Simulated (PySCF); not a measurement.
Ligand exchange on a metal centre used in film growth or etching (Zr N(CH3)2-Br). Isolated molecules, 0 K electronic values unless said otherwise. One relaxed conformer stands for each flexible species; it need not be the lowest.

The HOMO from two functionals at the same geometries (PBE-D3(BJ)/def2-SVP), both in PySCF: PBE-D3(BJ)/def2-TZVP and TPSSh-D3(BJ)/def2-TZVP. 

```tsv
species	PBE-D3(BJ)/def2-TZVP (eV)	TPSSh-D3(BJ)/def2-TZVP (eV)
1 of 4 N(CH3)2 replaced by Br ([Zr(N(CH3)2)3(Br)])	-5.26	-5.82
2 of 4 N(CH3)2 replaced by Br ([Zr(N(CH3)2)2(Br)2])	-5.63	-6.19
3 of 4 N(CH3)2 replaced by Br	-6.16	-6.74
4 of 4 N(CH3)2 replaced by Br ([Zr(Br)4])	-7.66	-8.27
```

Over these rows, drawn at random from the members with no instability flagged (it was tested for open shells, ions and some series alone), PBE minus TPSSh-D3(BJ): mean +0.58 eV, from +0.56 eV to +0.61 eV.
